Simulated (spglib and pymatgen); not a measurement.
Space group P-4m2 (No. 115); a = b = 4.614 Å, c = 6.490 Å, α = β = γ = 90.00°

| atom | site | symmetry | x | y | z |
|---|---|---|---|---|---|
| Mg | 1c | -4m2 | 0.5000 | 0.5000 | 0.5000 |
| Cd | 1a | -4m2 | 0.0000 | 0.0000 | 0.0000 |
| Te | 2g | 2mm. | 0.0000 | 0.5000 | 0.2555 |

Task: What layers does a cut along (101) meet, and what is the surface unit cell?

Result: Surface mesh 4.614 Å × 7.963 Å, angle 90.0°, area 36.74 Å². The stacking repeats (up to a lateral shift) every 3.760 Å. Layers (atoms within 0.1 Å grouped), per mesh:

```csv
layer,height (Å),atoms,gap to next (Å)
1,0.00,Cd Mg,0.94
2,0.94,Te2,2.82
```

Structure: Materials Project mp-1222011, relaxed with DFT. Analysis: spglib and pymatgen, 0.01 Å.
